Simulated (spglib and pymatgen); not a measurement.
Data:

```
NdSiBO5
1.0
    6.87303     0.00000     0.00000
   -3.43652     5.95222     0.00000
    0.00000     0.00000     6.70112
Nd Si B O
3 3 3 15
Direct
  0.08100   0.33220   0.66410
  0.66780   0.74880   0.99743
  0.25120   0.91900   0.33077
  0.08560   0.33390   0.16210
  0.66610   0.75170   0.49543
  0.24830   0.91440   0.82877
  0.56590   0.34750   0.69080
  0.65250   0.21840   0.02413
  0.78160   0.43410   0.35747
  0.01800   0.49070   0.30590
  0.50930   0.52730   0.63923
  0.47270   0.98200   0.97257
  0.80770   0.66720   0.34860
  0.33280   0.14050   0.68193
  0.85950   0.19230   0.01527
  0.12800   0.18930   0.32990
  0.81070   0.93870   0.66323
  0.06130   0.87200   0.99657
  0.53000   0.80720   0.33030
  0.19280   0.72280   0.66363
  0.27720   0.47000   0.99697
  0.66050   0.38870   0.89040
  0.61130   0.27180   0.22373
  0.72820   0.33950   0.55707
```

Problem. Determine the space group and list the independent atoms.

Solution. Trigonal, point group 3, Pearson symbol hP24; the primitive cell holds 24 atoms. Sites, in one of the equivalent choices of origin:

Space group P3₁ (No. 144); a = 6.873 Å, b = 6.873 Å, c = 6.701 Å, α = 90.00°, β = 90.00°, γ = 120.00°

| atom | site | symmetry | x | y | z |
|---|---|---|---|---|---|
| Nd | 3a | 1 | 0.0810 | 0.3322 | 0.6641 |
| Si | 3a | 1 | 0.0856 | 0.3339 | 0.1621 |
| B | 3a | 1 | 0.6525 | 0.2184 | 0.0241 |
| O | 3a | 1 | 0.0180 | 0.4907 | 0.3059 |
| O | 3a | 1 | 0.8595 | 0.1923 | 0.0153 |
| O | 3a | 1 | 0.1280 | 0.1893 | 0.3299 |
| O | 3a | 1 | 0.1928 | 0.7228 | 0.6636 |
| O | 3a | 1 | 0.6113 | 0.2718 | 0.2237 |

Structure: Materials Project mp-1220077, relaxed with DFT. By spglib and pymatgen, symprec 0.01 Å.
